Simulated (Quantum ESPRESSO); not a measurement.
Field gradients of Cs2NaGaH6 from the PAW reconstruction of the field gradient on a scalar-relativistic PBE ground state (a modified build of Quantum ESPRESSO, JTH datasets), 30 Ha, k-mesh 5×5×5 through Γ:

```
Cs2GaNaH6
1.0
    0.00000     4.30544     4.30544
    4.30544     0.00000     4.30544
    4.30544     4.30544     0.00000
Cs Na Ga H
2 1 1 6
Direct
  0.25000   0.25000   0.25000
  0.75000   0.75000   0.75000
  0.50000   0.50000   0.50000
  0.00000   0.00000   0.00000
  0.20988   0.79012   0.79012
  0.79012   0.20988   0.20988
  0.79012   0.20988   0.79012
  0.20988   0.79012   0.20988
  0.79012   0.79012   0.20988
  0.20988   0.20988   0.79012
```
The geometry is a computed Materials Project entry, not a measured one. It is Cs2NaGaH6 in Fm-3m; whether this form has been observed was not checked. Stability against distortions was not tested.

Vzz is the sum of three terms, each taken along its main axis: the smooth valence density, the ions (nucleus and frozen core) with the augmentation charges of all other spheres, and the all-electron minus smooth density in the atom's own sphere. The split hangs on the datasets.  Cores are frozen. Against all-electron runs on small test molecules, this scheme's |Vzz| missed by −3 to +1 % on H.

```json
[
 {"site": "H (atoms 5, 6, 7, 8, 9, 10)", "smooth valence density": "-0.156", "ions and other spheres": "0.201", "own sphere": "[?]", "Vzz (a.u.)": "[?]"}
]
```

**Question.** Complete the blanks.

**Answer.** 
- H (atoms 5, 6, 7, 8, 9, 10), own sphere: 0.000
- H (atoms 5, 6, 7, 8, 9, 10), Vzz (a.u.): 0.045
